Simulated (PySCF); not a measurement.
Gas-phase reaction: 2 (CH3)3SiF + 3 F2 = 2 SiH3F + 6 CH2F

Computed with PySCF and rigid-rotor harmonic-oscillator thermochemistry at 1 bar. † marks an energy on the PBE0/def2-TZVP geometry and frequencies. CCSD(T) freezes the core. Open shells (unrestricted): CH2F (multiplicity 2); the rest are closed-shell singlets. CH2F: computed as isolated molecules; such fragments, hydroxides, amides, oligomers or adducts are transient or little studied in the gas. CCSD(T) isn't extrapolated to the basis-set limit.

PBE0/def2-SVP† gives ΔH°(298 K) = 173 kJ.

What do BLYP/def2-TZVP†, ωB97X-V/def2-TZVP†, CCSD(T)/def2-SVP† give?

BLYP/def2-TZVP†: 125 kJ; ωB97X-V/def2-TZVP†: 208 kJ; CCSD(T)/def2-SVP†: 173 kJ. For scale, ΔH°(298 K) is 173 kJ at this level, 231 kJ at ωB97M-V/def2-TZVP†, and runs from -368 to 382 kJ over the 18 levels computed.
